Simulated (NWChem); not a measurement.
C2H2N3, doublet; SMILES C1=NC=N[N]1

Results from NWChem. Pople sets run with spherical d functions. Spin-unrestricted. In the optimisation the excess spin sits in a" (Cs, its own frame). All runs use the structure optimised with PBE0/def2-SVP, spin-unrestricted. No stability test was run on the SCF state. Total energies compare along this basis series because the functional is fixed.

```csv
level,basis functions,energy (Ha),highest occupied level (eV),"lowest empty minus highest occupied level, either spin (eV)",dipole (D),relative time
PBE0/3-21G,49,-239.9103,-7.64,2.36,1.65,1
PBE0/6-31G*,74,-241.2944,-7.86,2.98,1.53,3
PBE0/6-31+G*,94,-241.3044,-8.17,3.00,1.59,6
PBE0/6-311G**,102,-241.3521,-7.98,2.95,1.55,6
PBE0/6-311++G**,124,-241.3584,-8.18,2.99,1.60,10
PBE0/def2-TZVPD,203,-241.3885,-8.12,3.04,1.52,30
```

The last column is a rough cost ratio, cheapest run = 1.
